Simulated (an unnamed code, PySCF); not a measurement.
BH3Na, SMILES [BH3-][Na], charge -1.

Geometry optimised at B3LYP-D3(BJ)/def2-TZVPD.

Estimates of the vertical detachment energy (IE) of the anion in eV. Rows of orbital energies are one-electron estimates, which approximate functionals can put far too low.

```
level                                                                   IE
--------------------------------------------------------------  ----------
−ε(HOMO), −ε(LUMO), HF/def2-TZVPD (PySCF)                             0.23
−ε(HOMO), −ε(LUMO), r2SCAN/def2-TZVPD (PySCF)                        -0.84
−ε(HOMO), −ε(LUMO), PBE/def2-TZVPD (PySCF)                           -0.87
ΔSCF, PBE0/def2-TZVPD (unnamed code), final states of multiplicity 2        0.75
ΔSCF, PBE/def2-TZVPD (unnamed code), final states of multiplicity 2   (withheld)
```

Question: Some entries are withheld; supply them. (The exact figures need the calculation; the answer reports its results.)

Answer: 
- ΔSCF, PBE/def2-TZVPD (unnamed code), final states of multiplicity 2, IE: 0.88

Question: What vertical singlet–triplet gap does ΔSCF give with PBE0/def2-TZVPD (unnamed code) and with PBE/def2-TZVPD (unnamed code)? (An estimate is asked for; the answer gives what the named calculation found.)

Answer: 0.25 and 0.41 eV (triplet above singlet where positive).
